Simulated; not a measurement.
Worked example: self-consistent single point of Si (R-3m, 2 atoms in the cell) in the unnamed code

Level of theory: PBEsol, default PAW files made with PBE (plane waves; the unnamed code).

Input:

Input for the unnamed code:
```yaml
# Si
crystal:
  lattice:
    - [0.00000000, 2.70735400, 2.70735400]
    - [2.70735400, 0.00000000, 2.70735400]
    - [2.70735400, 2.70735400, 0.00000000]
  atoms:
    - { symbol: Si, position: [0.00533100, 0.00533100, 0.00533100] }
    - { symbol: Si, position: [0.25000000, 0.25000000, 0.25000000] }
basis:
  ecutwfc: 420.0 eV
kpoints:
  mp_grid:
    grid: [8, 8, 8]
hamiltonian:
  xc: pbesol
  pseudopotentials:
    kind: paw
scf:
  occupations:
    method: fermi_dirac
    width: 0.01 eV
output:
  forces: true
  eigenvalues: true
  stress: true
```

Output, abridged:

```
WARN dft: RAYON_NUM_THREADS=1 ignored (pool sized by the plan → 1); use --threads N
Pseudopotentials: kind: paw
Pseudopotential: Si, paw, valence charge 4
Crystal: 2 atoms, lattice volume = 39.689 Å³
Basis set: ecut = 420 eV, 749 PW (Γ), exchange–correlation on 54×54×54 points (8 copies of the dense FFT grid, shifted against one another)
Bands: 8, of which v1, the nominal top of the filled ones, is band 4 counted from 1 (3 counted from 0)
Symmetry: 12 space group operations
Space group: R-3m (ITA 166), of the structure as read, at distance tolerance 3.4e-5 Å
k-points: 65 of 512
PAW frozen core: Si, regenerated for the run's functional, and the local potential with it
Initial density: superposition of atomic densities (neutral atoms: chi_scale 0, normalization atom), corrected by the library's trained network
Initial wavefunctions: pseudopotential atomic-orbital guess
Eigensolver: davidson
Functional: x = pbesol(κ = 0.804, μ = 0.12345679012345678), c = pbesol(β = 0.046)
SCF iter   1: F=—  HF=-1242.961832 eV  |F-HF|=—  |Δ(HF+E_count)|=         —  Δρ=2.68e-3  dr2=3.07e-3  ethr=1.77e-3  ⟨swp⟩=6.3  Hψ=4723  notcnv=0
all-band conjugate gradients solve this SCF's bands
preconditioner: auto → none
SCF iter   2: F=—  HF=-1242.961553 eV  |F-HF|=—  |Δ(HF+E_count)|=   2.78e-4  Δρ=1.02e-3  dr2=3.67e-4  ethr=3.84e-5  ⟨swp⟩=2.5  Hψ=1394  notcnv=0
SCF iter   3: F=—  HF=-1242.961547 eV  |F-HF|=—  |Δ(HF+E_count)|=   6.17e-6  Δρ=1.75e-4  dr2=7.30e-6  ethr=4.58e-6  ⟨swp⟩=2.1  Hψ=789  notcnv=0
SCF iter   4: F=—  HF=-1242.961559 eV  |F-HF|=—  |Δ(HF+E_count)|=   1.18e-5  Δρ=1.58e-5  dr2=8.31e-8  ethr=9.13e-8  ⟨swp⟩=2.0  Hψ=724  notcnv=0
iter 5 did not close the SCF: its close was put off for the readings that it lacked (scf_convergence_deferred on its scf_iter line)
SCF iter   5: F=-1242.961559 eV  HF=-1242.961559 eV  |F-HF|=3.63e-10  |Δ(HF+E_count)|=   1.45e-8  Δρ=5.51e-6  dr2=7.25e-9  ethr=1.04e-9  ⟨swp⟩=2.0  Hψ=743  notcnv=0
SCF iter   6: F=-1242.961559 eV  HF=-1242.961559 eV  |F-HF|=4.02e-11  |Δ(HF+E_count)|=  3.61e-10  Δρ=4.49e-7  dr2=1.13e-10  ethr=9.06e-11  ⟨swp⟩=1.9  Hψ=1647  notcnv=0
SCF 1 converged in 6 iterations: F = -1242.961559 eV  dr2 = 1.13e-10
SCF converged after 6 iterations
Free energy (F): -1242.961559 eV
Harris-Foulkes:  -1242.961559 eV  (|F-HF|=4.02e-11)
Internal energy: -1242.961559 eV  (E = F + TS)
E sigma→0 (E₀):  -1242.961559 eV
Fermi energy:    6.583544 eV
--- Per-component energies (eV) ---
  E_band       = 9.315221
  E_kinetic    = 80.906227
  E_local      = -54.128755  (includes V_loc(G=0)·N_el)
  E_nonlocal   = 52.259063
  E_hartree    = 14.542504
  E_xc         = -109.491865
  E_vxc        = -93.831546  (∫ρ·V_xc dr)
  E_paw        = -997.937494  (= ΣΔE_a)
  E_vpaw       = -4.974841  (= ΣTr[D̂ρ^β])
  E_aug_tail   = 0.000012  (compensation charges beyond the density's cutoff)
  E_ewald      = -229.174374
  E_core_change = 0.063121  (= ΣΔE_core)
  E_smearing   = -0.000000  (= −TS)
  E_closure    = -0.000000  (closes the sum)
  Σ components = -1242.961559   (vs F -1242.961559, Δ=0.00e0)
--- Forces (eV/Å), atoms counted from 1 ---
  atom   1  Si    -0.42536795    -0.42536795    -0.42536795
  atom   2  Si     0.42536795     0.42536795     0.42536795
  max |Σ_I F_I| component: 1.11e-16 eV/Å
--- Stress (GPa, compression-positive) ---
        1.112585       1.273183       1.273183
        1.273183       1.112585       1.273183
        1.273183       1.273183       1.112585
  P = ⅓ Tr σ = 1.1126 GPa (11.126 kbar)
  The stress holds the Pulay correction. Without it, at fixed plane waves, as pw.x and ABINIT print it: P = 1.0832 GPa
--- Band table (eV; the first three rows and the last of 65) ---
  k-point 0: bands = ["-5.7758", "6.0004", "6.4184", "6.4184", "8.7114", "8.7114", "8.9635", "9.6849"]
  k-point 1: bands = ["-5.5704", "4.7070", "5.7934", "6.1136", "8.7040", "9.1235", "9.3561", "11.0299"]
  k-point 2: bands = ["-4.9715", "2.3523", "5.3355", "5.6344", "8.2382", "9.5689", "9.8779", "13.1887"]
  k-point 64: bands = ["-3.3016", "-0.9902", "5.1124", "5.1124", "7.8235", "9.6289", "9.6289", "13.8737"]
```

The run converged in 6 iterations.

The starting cell has typed, rounded lattice constants, without a prior relaxation at this level. Its lattice was rescaled by up to half a per cent. One atom was moved a little off its site on purpose. The unnamed code's pressure includes its estimate of the finite-basis (Pulay) stress.
